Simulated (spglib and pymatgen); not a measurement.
Space group P6₃/mmc (No. 194); a = b = 3.955 Å, c = 19.709 Å, α = β = 90.00°, γ = 120.00°

```
atom  site  symmetry       x       y       z
----  ----  --------  ------  ------  ------
Er      2a      -3m.  0.0000  0.0000  0.0000
Zn      2d      -6m2  0.6667  0.3333  0.2500
Zn      4f       3m.  0.3333  0.6667  0.1283
P       4f       3m.  0.6667  0.3333  0.0833
P       2c      -6m2  0.3333  0.6667  0.2500
```

Problem. List the strongest reflections for Cu Kα radiation (λ = 1.54184 Å).

Solution. Simulated powder pattern, Cu Kα, λ = 1.54184 Å (kinematic, ideal powder, no thermal factors, no anomalous dispersion; the 30 strongest lines at most, above 1 %, up to 2θ = 90°):

```
2θ (°)  I/Imax (%)          hkl
------  ----------  -----------
8.97            37       (0002)
18.00          9.5       (0004)
27.57          100   (1 0 -1 2)
29.41          7.8   (1 0 -1 3)
31.82           67   (1 0 -1 4)
34.70           33   (1 0 -1 5)
36.47           27       (0008)
37.95           59   (1 0 -1 6)
45.89           66   (1 1 -2 0)
46.86          4.8   (1 1 -2 2)
49.40          6.4   (1 0 -1 9)
49.68          4.7   (1 1 -2 4)
53.65           18  (1 0 -1 10)
54.37           15   (2 0 -2 2)
56.92           13   (2 0 -2 4)
58.10          4.5  (1 0 -1 11)
58.79          6.7   (2 0 -2 5)
59.99           38   (1 1 -2 8)
61.02           14   (2 0 -2 6)
62.74          5.9  (1 0 -1 12)
67.57          4.9  (1 0 -1 13)
72.61          5.1  (1 0 -1 14)
73.22          7.0  (2 0 -2 10)
73.83           12   (2 1 -3 2)
75.20          5.2  (1 1 -2 12)
76.01           11   (2 1 -3 4)
77.63          5.5   (2 1 -3 5)
79.59           14   (2 1 -3 6)
81.14          2.8  (2 0 -2 12)
84.94           11   (3 0 -3 0)
```

Coordinates from mp-1212805 of the Materials Project (computed, not measured). By spglib and pymatgen, symprec 0.01 Å.
